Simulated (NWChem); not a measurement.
```tsv
	SMILES	formula	geometry optimised at
A	CO[SiH](F)Cl	CH4ClFOSi	PBE-D3(BJ)/def2-SVP
B	[CH3][Al]([OH])[Cl]	CH4AlClO	B3LYP/6-31G* (spherical d)
C	C(/C)=N\[SiH2]F	C2H6FNSi	B3LYP/6-31G* (spherical d)
D	[SiH2](CO)Cl	CH5ClOSi	B3LYP/6-31G* (spherical d)
```

Question: Rank by vertical ionisation energy (ΔSCF), lowest first, as NWChem gives it at r2SCAN/6-31G*. Flexible species stand in one conformer each, which need not be the lowest.

Answer: C (9.27 eV), D (9.61 eV), B (10.53 eV), A (10.84 eV)
